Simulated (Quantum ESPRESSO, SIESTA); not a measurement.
A Quantum ESPRESSO input for a self-consistent single point of NiS2 (P1, 3 atoms in the cell) (DFT, LDA (PZ), plane waves, PSlibrary PAW (LDA) pseudopotentials):

```fortran
&CONTROL
 calculation = 'scf'
 prefix = 'run'
 outdir = './tmp'
 pseudo_dir = './'
 tprnfor = .true.
 tstress = .true.
/
&SYSTEM
 ibrav = 0
 nat = 3
 ntyp = 2
 ecutwfc = 50
 ecutrho = 300
 occupations = 'smearing'
 smearing = 'gaussian'
 degauss = 0.0073499
 nspin = 2
 starting_magnetization(1) = 0.200
/
&ELECTRONS
 conv_thr = 1.0e-11
 mixing_beta = 0.3
/
ATOMIC_SPECIES
Ni    58.6934  Ni.pz-n-kjpaw_psl.1.0.0.UPF
S     32.0600  S.pz-n-kjpaw_psl.1.0.0.UPF
ATOMIC_POSITIONS {angstrom}
Ni   -0.0393503488   -0.0804884440    0.0070570437
S     1.4576737900    1.4917662284    1.3799922217
S     4.2751394056    4.2821822156    4.3064078879
K_POINTS {automatic}
5 5 5  0 0 0
CELL_PARAMETERS {bohr}
   0.0000000000     5.3795400508     5.3795400508
   5.3795400508     0.0000000000     5.3795400508
   5.3795400508     5.3795400508     0.0000000000
```

Problem. Give the SIESTA input for the same structure, mesh, smearing and functional.

Solution. One input that does it (others would too):

```
# files in the folder: Ni.psml S.psml (PseudoDojo LDA standard)
SystemName  NiS2
SystemLabel nis2

NumberOfAtoms                3
NumberOfSpecies              2
%block ChemicalSpeciesLabel
  1 28 Ni
  2 16 S
%endblock ChemicalSpeciesLabel
LatticeConstant              1.0 Bohr
%block LatticeVectors
     0.000000000    5.379540051    5.379540051
     5.379540051    0.000000000    5.379540051
     5.379540051    5.379540051    0.000000000
%endblock LatticeVectors
AtomicCoordinatesFormat      Ang
%block AtomicCoordinatesAndAtomicSpecies
    -0.039350349   -0.080488444    0.007057044  1
     1.457673790    1.491766228    1.379992222  2
     4.275139406    4.282182216    4.306407888  2
%endblock AtomicCoordinatesAndAtomicSpecies

XC.functional                LDA
XC.authors                   PW92
PAO.BasisSize                DZP
PAO.EnergyShift              0.01 Ry
MeshCutoff                   350 Ry
%block kgrid.MonkhorstPack
    5   0   0  0.0
    0   5   0  0.0
    0   0   5  0.0
%endblock kgrid.MonkhorstPack
OccupationFunction           MP
OccupationMPOrder            0
ElectronicTemperature        1160.45 K
Spin                         polarized
%block DM.InitSpin
  1 +2.00
  2 +0.00
  3 +0.00
%endblock DM.InitSpin

MaxSCFIterations             150
SCF.Mixer.Method             Pulay
SCF.Mixer.Weight             0.1
SCF.Mixer.History            6
SCF.DM.Tolerance             1.0E-05
Diag.ParallelOverK           true
WriteForces                  true
Charge.Mulliken              end
```

Basis, cutoffs, solver keys and any potentials are the target program's own. This input uses DFT, LDA PW92, numerical atomic orbitals DZP, PseudoDojo LDA standard norm-conserving potentials (rewritten from UPF to PSML). LDA parametrisations can differ slightly between programs.

The starting cell comes from a database of computed structures (which also holds hypothetical and non-ambient phases and stackings), without a prior relaxation at this level. Its atoms were displaced at random from the sites of space group no. 225.
